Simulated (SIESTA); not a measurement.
# Several settings converged on CuAu (P4mm, 2 atoms in the cell)

```yaml
crystal:
  lattice:
    - [2.81400, 0.00000, 0.00000]
    - [0.00000, 2.81400, 0.00000]
    - [0.00000, 0.00000, 3.68835]
  atoms:
    - { symbol: Cu, position: [0.00000, 0.00000, 0.01356] }
    - { symbol: Au, position: [0.50000, 0.50000, 0.50000] }
```

Base method: GGA PBEsol, numerical atomic orbitals DZP, PseudoDojo PBEsol standard norm-conserving potentials (rewritten from UPF to PSML) in SIESTA.

Base settings: XC.functional = GGA; XC.authors = PBEsol; potentials = PseudoDojo PBEsol standard; PAO.BasisSize = DZP; PAO.EnergyShift = 0.005 Ry; MeshCutoff = 350 Ry; kgrid.MonkhorstPack = 5 5 4; OccupationFunction = FD; ElectronicTemperature = 1160.45 K; MaxSCFIterations = 150.

**The width of Gaussian smearing**

In this ladder: kgrid.MonkhorstPack = 8 8 7; OccupationFunction = MP; OccupationMPOrder = 0.

Narrow widths need finer meshes than wide ones, so the last steps can hold mesh noise.

```csv
ElectronicTemperature,free energy less the last step's (meV/atom)
11604.5 K,-80.80
5802.26 K,-21.88
3481.36 K,-8.57
2320.9 K,-4.16
1160.45 K,-1.13
580.23 K,0.00
```

Widest ElectronicTemperature that holds the free energy within 5 meV/atom of the last step, with all finer ones: 2320.9 K; the step before is off by 8.6 meV/atom.

**The SCF threshold**

In this ladder: SCF.DM.Tolerance = default; SCF.DM.Converge = false; SCF.H.Converge = false; SCF.FreeE.Converge = true.

The mesh stays at the base's, so the ladder's end is converged at best in this setting alone.

```csv
SCF.FreeE.Tolerance,free energy less the last step's (meV/atom),pressure (GPa)
1.0E-01 eV,13.73,-5.16
1.0E-02 eV,0.01,-5.35
1.0E-03 eV,0.05,-5.36
1.0E-04 eV,0.05,-5.36
1.0E-05 eV,0.00,-5.36
1.0E-06 eV,0.00,-5.36
1.0E-07 eV,0.00,-5.36
1.0E-08 eV,0.00,-5.36
1.0E-10 eV,0.00,-5.36
```

Coarsest SCF.FreeE.Tolerance that holds the free energy within 5 meV/atom of the last step, with all finer ones: 1.0E-02 eV; the step before is off by 14 meV/atom.

Coarsest SCF.FreeE.Tolerance that holds the pressure within 0.05 GPa of the last step, with all finer ones: 1.0E-02 eV; the step before is off by 0.21 GPa.

On the base run: the starting cell has typed, rounded lattice constants, without a prior relaxation at this level. Its lattice was rescaled by up to half a per cent. One atom was moved a little off its site on purpose. Spin polarisation is off. Values carry the incompleteness of an atom-centred basis. In the base run, with a pressure of about -5 GPa the cell is away from its equilibrium volume at this level. Without a gap this mesh is coarse (it stands for a supercell whose shortest vector is 14 Å).
